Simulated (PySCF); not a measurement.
Gas-phase reaction: GeCl₄ + GeCl₂ + 2 H ⇌ 2 GeHCl₃

Method: PySCF energies plus ideal-gas RRHO corrections (1 bar). † marks an energy on the PBE0/def2-TZVP geometry and frequencies; other levels use their own. 6-31G* has spherical d functions here. Open shells (unrestricted): H (multiplicity 2); the rest are closed-shell singlets. B3LYP is the form with VWN-RPA correlation. Ge: all electrons, no relativistic terms.

HF/6-31G* gives ΔH°(298 K) = -401 kJ.

What do BLYP/def2-TZVP†, B3LYP/def2-TZVP†, LDA/def2-TZVP† give?

BLYP/def2-TZVP†: -445 kJ; B3LYP/def2-TZVP†: -473 kJ; LDA/def2-TZVP†: -527 kJ. For scale, ΔH°(298 K) is -401 kJ at this level, -486 kJ at ωB97M-V/def2-TZVP†, and runs from -527 to -401 kJ over the 20 levels computed († marks an energy on the PBE0/def2-TZVP geometry).
